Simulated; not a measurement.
The crystal is RuIBr (1T monolayer (Janus)).

The cell holds 3 atoms: 1 Ru, 1 Br and 1 I. Its edges and angles: a = 3.905 Å, b = 3.905 Å, c = 28.700 Å, α = 90.0°, β = 90.0°, γ = 120.0°. Vacuum lies along c.

```
Ru Br I
1.0
     3.90483    0.00000    0.00000
    -1.95242    3.38168    0.00000
     0.00000    0.00000   28.70000
Ru Br I
1 1 1
Direct
  0.00000 0.00000 0.49917
  0.33333 0.66667 0.54748
  0.66667 0.33333 0.45252
```

The structure was relaxed with PBE. The runs that relaxed it are not among those shown. Spin-orbit coupling is left out unless a run names it. PAW set soft_2, made with PBE.

Gaps computed with an electronic-structure code without a self-energy: PBE 1.15 eV, PBE+SOC 1.10 eV, r2SCAN 1.55 eV and HSE06 2.68 eV.

**Question.** What gap should G0W0 on PBE give (6×6×1 mesh, 503 empty bands, screening to 70 eV, default PAW files)?

About 2.07 eV: on its mesh the run moves the gap from 1.25 eV by +0.92 eV, and the mesh misses the edges by 0.11 eV. Among the scalar-relativistic levels given, r2SCAN is nearest (−0.52 eV). Spin-orbit coupling is not in that value; its −0.04 eV at the PBE level would bring it to about 2.02 eV. Bands and cutoff are finite, so the gap is not at the basis limit. The miss can reach some tenths of an eV and take either sign; the mesh is an error of its own. The mesh in the plane is coarse for a sheet; gap and any exciton binding can still move on denser ones. The runs have no spin polarisation. For a closed low-spin shell that is the natural state; where a d or f shell is open it is a constraint, and the gap is then not the crystal's own. With d states at the gap, one-shot GW leans hard on its start. The many-body steps are scalar-relativistic: spin-orbit coupling is not in them.

Wall times in the study that this comes from, which may hold more runs than are used here (RuIBr, 3 atoms), all on 8 threads of Arm Neoverse V1, shared host:

| run | level | k-mesh | cutoff | empty bands | screening cutoff | frequencies | wall time |
| --- | --- | --- | --- | --- | --- | --- | --- |
| SCF and bands | PBE | 6×6×1 | 420 eV | – | – | – | 3.8 s |
| G0W0 | PBE | 6×6×1 | 420 eV | 503 | 70 eV | contour deformation | 3.6 min |
| SCF and bands | HSE06 | 3×3×1 | 420 eV | – | – | – | 33 s |
| SCF and bands | PBE, spin-orbit | 6×6×1 | 420 eV | – | – | – | 21 s |
| SCF and bands | r2SCAN | 6×6×1 | 500 eV | – | – | – | 4.8 s |

[Paths, hosts, dates, memory and timing lines, banners, echoed tables and standing remarks are left out of the program output.]

[Logs are printed without paths, hosts, clocks, repeated set-up lines and the standing remarks that a program may print on its own settings, such as how far it seeks lower states.]

[Runs of the session that timed out or met a known fault of the program may be left out.]

[Cells called generated may have been cut or substituted from an entry of the Crystallography Open Database or the Materials Project.]

[Hosts, paths, dates, database ids (printed as entryN), source tags and the programs' standing remarks are cut or masked in the printed files.]
